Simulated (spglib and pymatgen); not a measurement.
# MnO₂ structure problem

Input:

```yaml
crystal:
  lattice:
    - [9.18069, 0.00000, 0.00000]
    - [0.00000, 2.85825, 0.00000]
    - [0.00000, 0.00000, 4.56161]
  atoms:
    - { symbol: Mn, position: [0.63443, 0.75000, 0.96403] }
    - { symbol: Mn, position: [0.36557, 0.25000, 0.03597] }
    - { symbol: Mn, position: [0.86557, 0.25000, 0.46403] }
    - { symbol: Mn, position: [0.13443, 0.75000, 0.53597] }
    - { symbol: O, position: [0.77487, 0.75000, 0.65998] }
    - { symbol: O, position: [0.22513, 0.25000, 0.34002] }
    - { symbol: O, position: [0.72513, 0.25000, 0.15998] }
    - { symbol: O, position: [0.27487, 0.75000, 0.84002] }
    - { symbol: O, position: [0.96925, 0.75000, 0.28446] }
    - { symbol: O, position: [0.03075, 0.25000, 0.71554] }
    - { symbol: O, position: [0.53075, 0.25000, 0.78446] }
    - { symbol: O, position: [0.46925, 0.75000, 0.21554] }
```

Task: What is the symmetry of this crystal? Give space group, standard cell and sites.

Result: Orthorhombic, point group mmm, Pearson symbol oP12; the primitive cell holds 12 atoms. Sites, in one of the equivalent choices of origin:

Space group Pnma (No. 62); a = 9.1807 Å, b = 2.8582 Å, c = 4.5616 Å, α = 90.00°, β = 90.00°, γ = 90.00°

```
atom  site  symmetry       x       y       z
----  ----  --------  ------  ------  ------
Mn      4c       .m.  0.3656  0.2500  0.0360
O       4c       .m.  0.2251  0.2500  0.3400
O       4c       .m.  0.0308  0.2500  0.7155
```

Structure: Materials Project mp-19326, relaxed with DFT. Worked out with spglib and pymatgen to 0.01 Å.
